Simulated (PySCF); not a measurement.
Gas-phase reaction: 2 AlH₂Cl + 2 CH₂Cl + 4 C₃H₄ (cyclic) ⇌ 2 Al(CH₃)Cl₂ + 3 C₄H₆ (butadiene)

Method: PySCF energies plus ideal-gas RRHO corrections (1 bar). † marks an energy on the PBE0/def2-TZVP geometry and frequencies; other levels use their own. CCSD(T) freezes the core. Open shells (unrestricted): CH₂Cl (multiplicity 2); the rest are closed-shell singlets. AlH₂Cl, CH₂Cl, Al(CH₃)Cl₂: computed as isolated molecules; such fragments, hydroxides, amides, oligomers or adducts are transient or little studied in the gas. CCSD(T) isn't extrapolated to the basis-set limit.

CCSD(T)/def2-TZVPP† gives ΔH°(298 K) = -1643 kJ.

Task: What do PBE/def2-SVP, r2SCAN/def2-TZVP†, LDA/def2-TZVP† give?

Result: PBE/def2-SVP: -1579 kJ; r2SCAN/def2-TZVP†: -1622 kJ; LDA/def2-TZVP†: -1669 kJ. For scale, ΔH°(298 K) is -1643 kJ at this level, -1620 kJ at ωB97M-V/def2-TZVP†, and runs from -1669 to -1543 kJ over the 19 levels computed.
